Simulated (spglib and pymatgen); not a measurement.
This cell was written in a non-standard basis with a shifted origin.

```xyz
34
Lattice="-4.3516 5.0638 15.3757 -4.3516 0.0000 15.3757 1.7775 -2.5319 15.3757" Properties=species:S:1:pos:R:3 pbc="T T T"
O     -5.2932     2.8072    34.2591
O     -6.1097     2.1226    22.8810
O     -3.5352     2.7338    18.3929
O      0.0252    -0.8797    16.4894
O     -2.1897    -0.6483    27.3431
O     -4.3656     0.4181    35.0309
O     -3.9339     2.7110    15.1932
O     -2.5435     0.2019    14.5859
O     -3.3596     2.8072    29.4711
O     -5.7110     2.0998    26.0807
O     -2.1115    -0.6483    21.0114
O     -3.8384     2.1783    21.1405
O     -2.2403    -0.3536    11.8382
O     -5.5354     2.0264    37.1589
O     -6.0142     2.6553    28.8284
O     -4.4161     0.1234    19.5261
O     -2.1506     0.6496    24.1772
O     -2.1448     0.1791    17.7855
O     -0.3677    -0.4321     6.8980
O     -4.2873     0.4181    28.6992
O      0.0310    -0.4093    10.0977
O     -3.1174     2.0264    26.5712
Te    -4.3764     0.9909    15.6914
Te    -2.9138     0.9888    10.7096
Te    -5.3407     1.3129    29.9569
Te    -5.0896     3.8448    18.3975
Te    -3.8781     1.3109    24.9752
Te    -6.0539     3.5227    32.6631
Te    -7.5165     3.5207    37.6448
Te    -6.5522     3.8428    23.3792
Tm    -1.5378     1.1488     5.5142
Tm    -3.7136     3.6848    13.2020
Tm    -2.3651     1.1529    19.7767
Tm    -4.5409     3.6807    27.4645
```

Task: Determine the space group and list the independent atoms.

Result: Monoclinic, point group 2/m, Pearson symbol mS68; the primitive cell holds 34 atoms. Sites, in one of the equivalent choices of origin:

Space group C2/c (No. 15); a = 12.258 Å, b = 5.064 Å, c = 15.980 Å, α = γ = 90.00°, β = 105.80°

```
atom  site  symmetry       x       y       z
----  ----  --------  ------  ------  ------
Tm      8f         1  0.1191  0.2504  0.0362
Te      8f         1  0.1268  0.2820  0.3741
Te      8f         1  0.3775  0.2184  0.3019
O       8f         1  0.1471  0.0581  0.1657
O       8f         1  0.0236  0.5771  0.0943
O       8f         1  0.2922  0.0471  0.0525
O       4e         2  0.0000  0.1510  0.7500
O       8f         1  0.0699  0.1053  0.4559
O       8f         1  0.2535  0.0626  0.3738
```

The structure is the DFT-relaxed one (GGA, GGA+U or r2SCAN) of Materials Project entry mp-557354. Analysis: spglib and pymatgen, 0.01 Å.
